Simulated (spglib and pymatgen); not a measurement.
Space group Pm-3m (No. 221); a = 4.209 Å, b = 4.209 Å, c = 4.209 Å, α = 90.00°, β = 90.00°, γ = 90.00°

```csv
atom,site,symmetry,x,y,z
Sm,1a,m-3m,0.0000,0.0000,0.0000
B,1b,m-3m,0.5000,0.5000,0.5000
Rh,3c,4/mm.m,0.0000,0.5000,0.5000
```

**Question.** List the spots of the zero-order Laue zone for the beam along [101].

**Answer.** one of each Friedel pair, out to 0.95 1/Å (kinematic intensities, thin crystal, no double diffraction; above 0.5 % of the strongest):

```tsv
hkl	g (1/Å)	d (Å)	I (%)
1 0 -1	0.336	2.976	2.5
1 1 -1	0.412	2.430	99
1 -1 -1	0.412	2.430	99
020	0.475	2.104	100
1 2 -1	0.582	1.718	0.7
1 -2 -1	0.582	1.718	0.7
2 0 -2	0.672	1.488	51
1 3 -1	0.788	1.269	30
1 -3 -1	0.788	1.269	30
2 2 -2	0.823	1.215	32
2 -2 -2	0.823	1.215	32
040	0.950	1.052	22
```

The structure is the DFT-relaxed one (GGA, GGA+U or r2SCAN) of Materials Project entry mp-4982. Analysis: spglib and pymatgen, 0.01 Å.
